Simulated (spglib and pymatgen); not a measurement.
## Yb₅CdCu₂: one structure

A powder of Yb₅CdCu₂ is tetragonal.

Simulated powder pattern, Cu Kα, λ = 1.54184 Å (kinematic, ideal powder, no thermal factors, no anomalous dispersion; the 18 strongest lines at most, above 1 %, up to 2θ = 90°):

| 2θ (°) | I/Imax (%) |
|---|---|
| 26.36 | 33 |
| 29.67 | 30 |
| 31.78 | 100 |
| 32.56 | 18 |
| 33.94 | 59 |
| 36.53 | 59 |
| 40.68 | 16 |
| 48.68 | 14 |
| 50.74 | 12 |
| 51.64 | 16 |
| 52.10 | 17 |
| 53.57 | 9.5 |
| 56.32 | 29 |
| 64.13 | 19 |
| 66.59 | 12 |
| 67.37 | 11 |
| 67.76 | 10 |
| 78.02 | 10 |

### Question
What lattice and cell parameters give these lines?

### Answer
Centring I, a = b = 7.778 Å, c = 14.394 Å, α = β = γ = 90.00°. Lines: 26.36° (211), 29.67° (114), 31.78° (213), 32.56° (220), 33.94° (204), 36.53° (310), 40.68° (215), 48.68° (411), 50.74° (008), 51.64° (217), 52.10° (413), 53.57° (404), 56.32° (334), 64.13° (318), 66.59° (514), 67.37° (417), 67.76° (523), 78.02° (2 1 11). The structure behind the pattern has space group I4/mcm (No. 140); the lines alone need not fix it.

Coordinates from mp-1190072 of the Materials Project (computed, not measured). Worked out with spglib and pymatgen to 0.01 Å.
